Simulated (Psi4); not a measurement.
Method: SAPT0/jun-cc-pVDZ, frozen core in Psi4.

Psi4 input:

```
molecule {
0 1
C -0.71581728 1.32876487 -0.99386039
Si 1.07259207 1.45147728 -0.39346255
C 1.77597898 -0.28871247 -0.16768409
Si 0.73706556 -1.39698258 0.95760562
C -1.04170135 -1.44187494 0.31893552
Si -1.82458491 0.26596300 0.10838396
H -0.71326990 0.89243664 -2.00933154
H -1.14594557 2.34099198 -1.08622891
H 1.90024904 2.22979636 -1.36581343
H 1.10463032 2.16996624 0.91647835
H 1.84503516 -0.76814115 -1.16114287
H 2.80581381 -0.22413477 0.22399982
H 1.31093651 -2.77690592 1.00978504
H 0.74896193 -0.84091628 2.34462915
H -1.66314216 -2.05364894 0.99545150
H -1.04685100 -1.95086357 -0.66212416
H -1.95707345 0.91600695 1.44745004
H -3.19287775 0.14677728 -0.48307106
--
0 1
H -3.56656774 2.91933205 0.21408535
H -3.94081029 3.56184902 0.19377546
units angstrom
symmetry c1
no_reorient
no_com
}
set basis jun-cc-pvdz
set scf_type df
set freeze_core true
energy('sapt0')
```

Part of the output:

```
    SAPT Results
  --------------------------------------------------------------------------------------------------------
    Electrostatics                 -0.14756662 [mEh]      -0.09259945 [kcal/mol]      -0.38743611 [kJ/mol]
      Elst10,r                     -0.14756662 [mEh]      -0.09259945 [kcal/mol]      -0.38743611 [kJ/mol]

    Exchange                        1.40675790 [mEh]       0.88275391 [kcal/mol]       3.69344235 [kJ/mol]
      Exch10                        1.40675790 [mEh]       0.88275391 [kcal/mol]       3.69344235 [kJ/mol]
      Exch10(S^2)                   1.40408985 [mEh]       0.88107968 [kcal/mol]       3.68643739 [kJ/mol]

    Induction                      -0.18670412 [mEh]      -0.11715860 [kcal/mol]      -0.49019160 [kJ/mol]
      Ind20,r                      -0.21861005 [mEh]      -0.13717988 [kcal/mol]      -0.57396060 [kJ/mol]
      Exch-Ind20,r                  0.15296706 [mEh]       0.09598828 [kcal/mol]       0.40161497 [kJ/mol]
      delta HF,r (2)               -0.12106114 [mEh]      -0.07596701 [kcal/mol]      -0.31784597 [kJ/mol]

    Dispersion                     -0.95413700 [mEh]      -0.59873001 [kcal/mol]      -2.50508635 [kJ/mol]
      Disp20                       -1.02301198 [mEh]      -0.64194971 [kcal/mol]      -2.68591758 [kJ/mol]
      Exch-Disp20                   0.06887498 [mEh]       0.04321970 [kcal/mol]       0.18083123 [kJ/mol]
      Disp20 (SS)                  -0.51150599 [mEh]      -0.32097485 [kcal/mol]      -1.34295879 [kJ/mol]
      Disp20 (OS)                  -0.51150599 [mEh]      -0.32097485 [kcal/mol]      -1.34295879 [kJ/mol]
      Exch-Disp20 (SS)              0.03785527 [mEh]       0.02375454 [kcal/mol]       0.09938901 [kJ/mol]
      Exch-Disp20 (OS)              0.03101971 [mEh]       0.01946516 [kcal/mol]       0.08144223 [kJ/mol]

  Total HF                          1.07248716 [mEh]       0.67299585 [kcal/mol]       2.81581464 [kJ/mol]
  Total SAPT0                       0.11835015 [mEh]       0.07426584 [kcal/mol]       0.31072829 [kJ/mol]
```
